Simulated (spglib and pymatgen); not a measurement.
Ca20(CdGa3)3 in P422

Space group P422 (No. 89); a = b = 8.042 Å, c = 14.917 Å, α = β = γ = 90.00°

```json
[
 {"atom": "Ca", "site": "8p", "symmetry": "1", "x": "0.1684", "y": "0.3180", "z": "0.1075"},
 {"atom": "Ca", "site": "8p", "symmetry": "1", "x": "0.1745", "y": "0.3256", "z": "0.3892"},
 {"atom": "Ca", "site": "2h", "symmetry": "4..", "x": "0.5000", "y": "0.5000", "z": "0.2452"},
 {"atom": "Ca", "site": "2g", "symmetry": "4..", "x": "0.0000", "y": "0.0000", "z": "0.2478"},
 {"atom": "Cd", "site": "1d", "symmetry": "422", "x": "0.5000", "y": "0.5000", "z": "0.5000"},
 {"atom": "Cd", "site": "1c", "symmetry": "422", "x": "0.5000", "y": "0.5000", "z": "0.0000"},
 {"atom": "Cd", "site": "1b", "symmetry": "422", "x": "0.0000", "y": "0.0000", "z": "0.5000"},
 {"atom": "Ga", "site": "8p", "symmetry": "1", "x": "0.3893", "y": "0.1120", "z": "0.2487"},
 {"atom": "Ga", "site": "1a", "symmetry": "422", "x": "0.0000", "y": "0.0000", "z": "0.0000"}
]
```

All Ca atoms are moved by 0.15 Å along [001], the rest is kept.

Q: Which space group has the crystal after this change?

A: Tetragonal, point group 4 (order 4, from 8), Pearson symbol tP32. Sites in one of the equivalent settings:

Space group P4 (No. 75); a = b = 8.042 Å, c = 14.917 Å, α = β = γ = 90.00°

```tsv
atom	site	symmetry	x	y	z
Ca	4d	1	0.1684	0.3180	0.1176
Ca	4d	1	0.3180	0.1684	0.9026
Ca	4d	1	0.3256	0.1745	0.6209
Ca	4d	1	0.1745	0.3256	0.3993
Ca	1b	4..	0.5000	0.5000	0.7649
Ca	1b	4..	0.5000	0.5000	0.2553
Ca	1a	4..	0.0000	0.0000	0.2579
Ca	1a	4..	0.0000	0.0000	0.7623
Cd	1b	4..	0.5000	0.5000	0.5000
Cd	1b	4..	0.5000	0.5000	0.0000
Cd	1a	4..	0.0000	0.0000	0.5000
Ga	4d	1	0.1120	0.3893	0.7513
Ga	4d	1	0.3893	0.1120	0.2487
Ga	1a	4..	0.0000	0.0000	0.0000
```

The structure is the DFT-relaxed one (GGA, GGA+U or r2SCAN) of Materials Project entry mp-1227579. Analysis: spglib and pymatgen, 0.01 Å.
